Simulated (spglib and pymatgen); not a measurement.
Space group P6₃/mcm (No. 193); a = b = 8.4375 Å, c = 6.3331 Å, α = β = 90.00°, γ = 120.00°

```
atom  site  symmetry       x       y       z
----  ----  --------  ------  ------  ------
Ho      4d       3.2  0.3333  0.6667  0.0000
Ho      6g       m2m  0.2240  0.2240  0.2500
Si      6g       m2m  0.5930  0.5930  0.2500
C       2b      -3.m  0.0000  0.0000  0.0000
```

Problem. Expand the sites to the full conventional cell.

Solution. 18 atoms, in fractional coordinates:

```csv
atom,x,y,z
Ho,0.3333,0.6667,0.0000
Ho,0.3333,0.6667,0.5000
Ho,0.6667,0.3333,0.0000
Ho,0.6667,0.3333,0.5000
Ho,0.0000,0.2240,0.7500
Ho,0.0000,0.7760,0.2500
Ho,0.2240,0.0000,0.7500
Ho,0.2240,0.2240,0.2500
Ho,0.7760,0.0000,0.2500
Ho,0.7760,0.7760,0.7500
Si,0.0000,0.4070,0.2500
Si,0.0000,0.5930,0.7500
Si,0.4070,0.0000,0.2500
Si,0.4070,0.4070,0.7500
Si,0.5930,0.0000,0.7500
Si,0.5930,0.5930,0.2500
C,0.0000,0.0000,0.0000
C,0.0000,0.0000,0.5000
```

Structure: Materials Project mp-1106179, relaxed with DFT. Worked out with spglib and pymatgen to 0.01 Å.
